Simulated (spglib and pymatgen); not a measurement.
Total pair distribution g(r) of the ideal crystal, all pairs weighted alike, broadened by a Gaussian of σ = 0.08 Å:

| r (Å) | g(r) |
|---|---|
| 2.1 | 0.00 |
| 2.2 | 0.12 |
| 2.3 | 1.18 |
| 2.4 | 3.02 |
| 2.5 | 3.00 |
| 2.6 | 1.31 |
| 2.7 | 0.90 |
| 2.8 | 2.37 |
| 2.9 | 3.06 |
| 3.0 | 2.21 |
| 3.1 | 1.57 |
| 3.2 | 0.58 |
| 3.3 | 0.08 |
| 3.4 | 0.25 |
| 3.5 | 0.53 |
| 3.6 | 0.25 |
| 3.7 | 0.10 |
| 3.8 | 0.11 |
| 3.9 | 0.09 |
| 4.0 | 0.48 |
| 4.1 | 0.95 |
| 4.2 | 1.04 |
| 4.3 | 1.90 |
| 4.4 | 1.69 |
| 4.5 | 0.64 |
| 4.6 | 0.61 |
| 4.7 | 1.96 |
| 4.8 | 2.51 |
| 4.9 | 1.36 |
| 5.0 | 1.09 |
| 5.1 | 1.38 |
| 5.2 | 0.57 |
| 5.3 | 0.06 |
| 5.4 | 0.15 |
| 5.5 | 1.03 |
| 5.6 | 1.61 |
| 5.7 | 0.75 |
| 5.8 | 0.56 |
| 5.9 | 0.48 |
| 6.0 | 0.81 |

**Question.** Which structure gives this pair distribution?
(A) Er2Co3Si5, Ibam (No. 72), a = 9.3866 Å, b = 11.2028 Å, c = 5.4722 Å, α = β = γ = 90.00°
(B) Lu2Si5Ni3, Ibam (No. 72), a = 9.6404 Å, b = 10.9272 Å, c = 5.5784 Å, α = β = γ = 90.00°
(C) Er2Si5Ni3, Ibam (No. 72), a = 9.6228 Å, b = 11.0452 Å, c = 5.6129 Å, α = β = γ = 90.00°
(D) Er3(SiNi3)2, Im-3m (No. 229), a = b = c = 8.7250 Å, α = β = γ = 90.00°

**Answer.** D, Er3(SiNi3)2, Im-3m (No. 229), a = b = c = 8.7250 Å, α = β = γ = 90.00°

Other candidates: Er2Co3Si5, DFT-relaxed, Materials Project mp-1190062; Er2Si5Ni3, DFT-relaxed, Materials Project mp-1188596; Lu2Si5Ni3, DFT-relaxed, Materials Project mp-1105977.

Coordinates from mp-1192164 of the Materials Project (computed, not measured). Worked out with spglib and pymatgen to 0.01 Å.
